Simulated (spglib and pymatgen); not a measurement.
# Na₃CdPCO₇ in P2₁/m

Space group P2₁/m (No. 11); a = 5.255 Å, b = 7.004 Å, c = 9.176 Å, α = 90.00°, β = 90.16°, γ = 90.00°

```csv
atom,site,symmetry,x,y,z
Na,2e,m,0.2404,0.2500,0.9166
Na,4f,1,0.2464,0.5028,0.2589
Cd,2e,m,0.7699,0.2500,0.3644
P,2e,m,0.2976,0.2500,0.5926
C,2e,m,0.7359,0.2500,0.0566
O,2e,m,0.2871,0.7500,0.0843
O,2e,m,0.9602,0.2500,0.1172
O,2e,m,0.5320,0.2500,0.1383
O,4f,1,0.2078,0.0732,0.6819
O,2e,m,0.5956,0.2500,0.5857
O,2e,m,0.1961,0.2500,0.4331
```

Problem. How many optical modes are there at Γ, of which symmetry, and which show in IR and Raman spectra?

Solution. Point group 2/m, 26 atoms in the primitive cell, 78 modes. Γ = 24Ag + 15Bg + 15Au + 24Bu. Acoustic: Au + 2Bu. IR active: 14Au + 22Bu. Raman active: 24Ag + 15Bg. Silent: none. (Labels as in phonopy's character tables, standard setting.)

Coordinates from mp-767430 of the Materials Project (computed, not measured). (spglib and pymatgen; tolerance 0.01 Å.)
